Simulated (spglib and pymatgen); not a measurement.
# KMn(PO3)3 in P-6c2

Space group P-6c2 (No. 188); a = b = 6.7604 Å, c = 10.1844 Å, α = β = 90.00°, γ = 120.00°

| atom | site | symmetry | x | y | z |
|---|---|---|---|---|---|
| K | 2a | 3.2 | 0.0000 | 0.0000 | 0.0000 |
| Mn | 2e | 3.2 | 0.6667 | 0.3333 | 0.0000 |
| P | 6k | m.. | 0.0547 | 0.6152 | 0.2500 |
| O | 12l | 1 | 0.6650 | 0.0658 | 0.1235 |
| O | 6k | m.. | 0.1414 | 0.4317 | 0.2500 |

Problem. Generate every atomic position in the conventional cell.

Solution. 28 atoms, in fractional coordinates:

```
atom       x       y       z
----  ------  ------  ------
K     0.0000  0.0000  0.0000
K     0.0000  0.0000  0.5000
Mn    0.6667  0.3333  0.0000
Mn    0.6667  0.3333  0.5000
P     0.0547  0.4395  0.7500
P     0.0547  0.6152  0.2500
P     0.3848  0.4395  0.2500
P     0.3848  0.9453  0.7500
P     0.5605  0.6152  0.7500
P     0.5605  0.9453  0.2500
O     0.4008  0.0658  0.6235
O     0.4008  0.0658  0.8765
O     0.4008  0.3350  0.1235
O     0.4008  0.3350  0.3765
O     0.6650  0.0658  0.1235
O     0.6650  0.0658  0.3765
O     0.6650  0.5992  0.6235
O     0.6650  0.5992  0.8765
O     0.9342  0.3350  0.6235
O     0.9342  0.3350  0.8765
O     0.9342  0.5992  0.1235
O     0.9342  0.5992  0.3765
O     0.1414  0.4317  0.2500
O     0.1414  0.7097  0.7500
O     0.2903  0.4317  0.7500
O     0.2903  0.8586  0.2500
O     0.5683  0.7097  0.2500
O     0.5683  0.8586  0.7500
```

Coordinates from mp-1211527 of the Materials Project (computed, not measured). Analysis: spglib and pymatgen, 0.01 Å.
